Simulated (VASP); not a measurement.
# Hg2Te with PBEsol + D3: from relaxation to properties, part 2 of 2

Aim: relax Hg2Te, then compute properties on the relaxed cell. The cell is invented: other elements were put on sites of a known structure type. It may not be a known or stable phase.

VASP 6.6.1; PBEsol with D3; plane waves and PAW (Hg, Te); invented cell.

Still holding for the runs below: The k-mesh is coarse for a metal.

So far. Step 7 (Core levels (PBEsol + D3)): Atoms of one element give levels within 0.1 eV of each other. Step 8 (Volume scan with PBEsol + D3): The pressure here is 4.72 GPa.

The database entry behind the starting cell has ideal inner coordinates that were not refined, so it need not match the best structure at ambient conditions.

## (9) Volume scan with PBEsol + D3 (run 2) (continued)

Force by atom:

```tsv
atom	x (eV/Å)	y (eV/Å)	z (eV/Å)	size
Hg1	0.0000	0.0000	0.0722	0.0722
Hg2	0.0000	0.0000	-0.0722	0.0722
Te3	0.0000	0.0000	0.0000	0.0000
```

The pressure falls from 4.72 to 2.97 GPa.

The run ends at a pressure of 2.97 GPa, with forces up to 0.072 eV/Å.

## (10) Volume scan with PBEsol + D3 (run 3)

Input file INCAR:

```
SYSTEM = Hg2Te
PREC = Accurate
ENCUT = 400
EDIFF = 1E-06
NELM = 100
ISMEAR = 1
SIGMA = 0.2
LREAL = .FALSE.
ALGO = Normal
GGA = PS
IVDW = 11
NBANDS = 21
LORBIT = 11
LWAVE = .FALSE.
LCHARG = .FALSE.
ISIF = 2
```

Input file POSCAR:

```
Hg2Te
1.0
    4.1935987242      0.0000000000      0.0000000000
   -2.0967993622      3.6317630353      0.0000000000
    0.0000000000      0.0000000000      4.9260648613
Hg Te
2 1
Direct
    0.3333333300      0.6666666700      0.3367818581
    0.6666666700      0.3333333300      0.6632181419
    0.0000000000      0.0000000000      0.0000000000
```

Input file KPOINTS:

```
Automatic mesh
0
Gamma
6 6 5
0 0 0
```

The projector-augmented-wave data sets are Hg and Te (PBE family, release 64).

Launch:

```sh
$ mpirun -np 1 vasp_std
```

It took 21 s on 1 MPI rank of Intel Xeon 6975P-C (Granite Rapids), shared host; peak memory 0.18 GiB.

The pressure falls from 2.97 to 1.44 GPa.

The run ends at a pressure of 1.44 GPa, with forces up to 0.039 eV/Å.

## (11) Volume scan with PBEsol + D3 (run 4)

INCAR is that of step 10.

Input file POSCAR:

```
Hg2Te
1.0
    4.2219347103      0.0000000000      0.0000000000
   -2.1109673552      3.6563027191      0.0000000000
    0.0000000000      0.0000000000      4.9593500930
Hg Te
2 1
Direct
    0.3333333300      0.6666666700      0.3367818581
    0.6666666700      0.3333333300      0.6632181419
    0.0000000000      0.0000000000      0.0000000000
```

KPOINTS is that of step 10.

Launch:

```sh
$ mpirun -np 1 vasp_std
```

Elapsed: 23 s, on 1 MPI rank; peak memory 0.18 GiB.

The pressure falls from 1.44 to 0.10 GPa.

The run ends at a pressure of 0.10 GPa, with forces up to 0.0066 eV/Å.

## (12) Volume scan with PBEsol + D3 (run 5)

INCAR is that of step 11.

Input file POSCAR:

```
Hg2Te
1.0
    4.2498953577      0.0000000000      0.0000000000
   -2.1249476789      3.6805173501      0.0000000000
    0.0000000000      0.0000000000      4.9921944283
Hg Te
2 1
Direct
    0.3333333300      0.6666666700      0.3367818581
    0.6666666700      0.3333333300      0.6632181419
    0.0000000000      0.0000000000      0.0000000000
```

KPOINTS is that of step 11.

Launch:

```sh
$ mpirun -np 1 vasp_std
```

Wall time 23 s (1 MPI rank); peak memory 0.19 GiB.

The pressure falls from 0.10 to -1.07 GPa, so it vanishes between these two volumes.

## (13) Volume scan with PBEsol + D3 (run 6)

INCAR is that of step 12.

Input file POSCAR:

```
Hg2Te
1.0
    4.2774928541      0.0000000000      0.0000000000
   -2.1387464271      3.7044174831      0.0000000000
    0.0000000000      0.0000000000      5.0246121836
Hg Te
2 1
Direct
    0.3333333300      0.6666666700      0.3367818581
    0.6666666700      0.3333333300      0.6632181419
    0.0000000000      0.0000000000      0.0000000000
```

KPOINTS is that of step 12.

Launch:

```sh
$ mpirun -np 1 vasp_std
```

Elapsed: 23 s, on 1 MPI rank; peak memory 0.19 GiB.

The pressure falls from -1.07 to -2.08 GPa.

The run ends at a pressure of -2.08 GPa, with forces up to 0.056 eV/Å.

## (14) Volume scan with PBEsol + D3 (run 7)

A prediction first. A parabola through the 6 pressures of evenly scaled cells so far, P = 0.10 -62.9 t +189 t² GPa with t = ln(V/V₁) and V₁ the volume at scale 1, gives -2.92 GPa at t = +0.0583.

INCAR is that of step 13.

Input file POSCAR:

```
Hg2Te
1.0
    4.3047387661      0.0000000000      0.0000000000
   -2.1523693831      3.7280131351      0.0000000000
    0.0000000000      0.0000000000      5.0566169457
Hg Te
2 1
Direct
    0.3333333300      0.6666666700      0.3367818581
    0.6666666700      0.3333333300      0.6632181419
    0.0000000000      0.0000000000      0.0000000000
```

KPOINTS is that of step 13.

Launch:

```sh
$ mpirun -np 1 vasp_std
```

Elapsed: 19 s, on 1 MPI rank; peak memory 0.19 GiB.

The pressure falls from -2.08 to -2.97 GPa. The parabola predicted -2.92 GPa, +0.05 GPa off.

## (15) Side by side

Times are for 1 MPI rank of Intel Xeon 6975P-C (Granite Rapids), shared host. The series side by side:

```tsv
no.	volume scale	energy above the lowest point (meV/atom)	pressure (GPa)	time	memory (GiB)
1	0.94	21.95	4.720	22 s	0.18
2	0.96	9.68	2.969	23 s	0.18
3	0.98	2.58	1.441	21 s	0.18
4	1	0	0.1040	23 s	0.18
5	1.02	1.37	-1.065	23 s	0.19
6	1.04	6.2	-2.084	23 s	0.19
7	1.06	14.05	-2.973	19 s	0.19
```

## (16) Fit for PBEsol + D3

This step: Birch-Murnaghan fit, PBEsol with D3; plane waves and PAW; invented cell (VASP 6.6.1).

This step runs nothing: it gathers the runs above.

This step gave:

```yaml
pressure_derivative_of_the_bulk_modulus: 5.724
r_m_s_error_of_the_fit: 1.65e-6 eV/atom
minimum_inside_the_sampled_range: yes
bulk_modulus: 61.06 GPa
equilibrium_volume_of_the_fit: 25.59 Å³/atom
```

Table of energy above the fitted minimum by volume:

```tsv
volume (Å³/atom)	energy above the fitted minimum (eV/atom)
23.99	0.0220
24.50	0.00972
25.01	0.00262
25.52	3.6e-5
26.03	0.00140
26.54	0.00623
27.05	0.0141
```

The fitted volume lies +0.26 % from the relaxed one. At a finite cutoff and mesh the minimum of the energy and the zero of the stress don't quite coincide, and the relaxation stops at a threshold. The atoms bear forces along the scan, since they were held; freeing them would lower the modulus.

## (17) Results

| Quantity | Value |
| --- | --- |
| relaxed volume | 25.52 Å³/atom |
| relaxed conventional cell a, b, c | 4.222, 4.222, 4.959 Å; angles 90.0, 90.0, 120.0° |
| space group after relaxing, within 0.02 Å | P-3m1 (No. 164) |
| band gap | none, a metal |
| DOS at the Fermi level | 0.987 states/eV/cell |
| shallowest level of the frozen cores | Te3 4d, 36.6 eV deep |
| bulk modulus from the fit | 61.1 GPa |
| volume from the fit | 25.6 Å³/atom |

In words: With PBEsol + D3, Hg2Te relaxes to 25.52 Å³/atom in space group P-3m1 (held by the symmetry of the run), comes out as a metal and has a bulk modulus of 61.1 GPa at fixed shape and positions, an upper bound. Bands along the symmetry lines (PBEsol + D3): Of the bands kept, 3 cross the Fermi level on this path. Spin-orbit coupling is left out, and with elements this heavy it would split and shift bands near the Fermi level. The k-sampling is coarse for a metal, so the Fermi level, pressures and the shape of the cell carry errors. No search among competing phases was made. All values are for a static lattice at zero temperature.

[Lines on the potential files, build, host, timing and source positions are cut from VASP's logs without a mark.]

[Logs are printed without paths, hosts, clocks, repeated set-up lines and the standing remarks that a program may print on its own settings, such as how far it seeks lower states.]

[Hosts, paths, dates, database ids (printed as entryN), source tags and the programs' standing remarks are cut or masked in the printed files.]

[A measured line is paired with the nearest computed mode of its activity, which favours agreement.]

[In band tables of VASP the shares of atoms and orbitals are scaled to a sum of 1 inside the atoms' spheres.]
